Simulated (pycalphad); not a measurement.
An equivalent pycalphad script:

```python
from pycalphad import Database, equilibrium, calculate, variables as v
import numpy as np
db = Database('COST507.tdb')
comps = ['AL', 'SN', 'ZN', 'VA']
phases = ['BCT_A5', 'FCC_A1', 'HCP_ZN', 'LIQUID']
eq = equilibrium(db, comps, phases, {v.X('SN'): 0.0218, v.X('ZN'): 0.0048, v.T: np.arange(1100, 349, -20), v.P: 101325, v.N: 1}, output=['HM', 'SM'])
```

Source of the numbers: pycalphad with the COST 507 light-alloy database (1999); pressure 1 atm. These are 1990s assessments: newer ones move some temperatures and phases. Amounts are mole fractions of atoms.

Results at three of the temperatures:

```
T = 980.00 K, P = 101325 Pa, N = 1 mol of atoms
G = -42669 J/mol, H = 30734 J/mol, S = 74.90 J/(mol K)  (SER reference)
chemical potentials (J/mol): Al -41413, Sn -87421, Zn -94028
phase             fraction      x(Al)      x(Sn)      x(Zn)
LIQUID              1.0000     0.9734     0.0218     0.0048
```

```
T = 640.00 K, P = 101325 Pa, N = 1 mol of atoms
G = -22415 J/mol, H = 9385 J/mol, S = 49.69 J/(mol K)  (SER reference)
chemical potentials (J/mol): Al -21916, Sn -39314, Zn -47039
phase             fraction      x(Al)      x(Sn)      x(Zn)
FCC_A1              0.9762     0.9951    0.00035     0.0046
LIQUID              0.0238     0.0858     0.9003     0.0139
```

```
T = 440.00 K, P = 101325 Pa, N = 1 mol of atoms
G = -13486 J/mol, H = 3674 J/mol, S = 39.00 J/(mol K)  (SER reference)
chemical potentials (J/mol): Al -13204, Sn -23353, Zn -25931
phase             fraction      x(Al)      x(Sn)      x(Zn)
FCC_A1              0.9781     0.9951    7.2e-06     0.0049
BCT_A5              0.0219     0.0043     0.9949   0.000753
```

Changes of the phase set, refined by bisection:

| T (°C) | phases above | phases below |
|---|---|---|
| 645.4 | liquid | fcc + liquid |
| 226.0 | fcc + liquid | bct (Sn) + fcc + liquid |
| 225.7 | bct (Sn) + fcc + liquid | bct (Sn) + fcc |

FCC_A1 is fcc; BCT_A5 is bct (Sn).
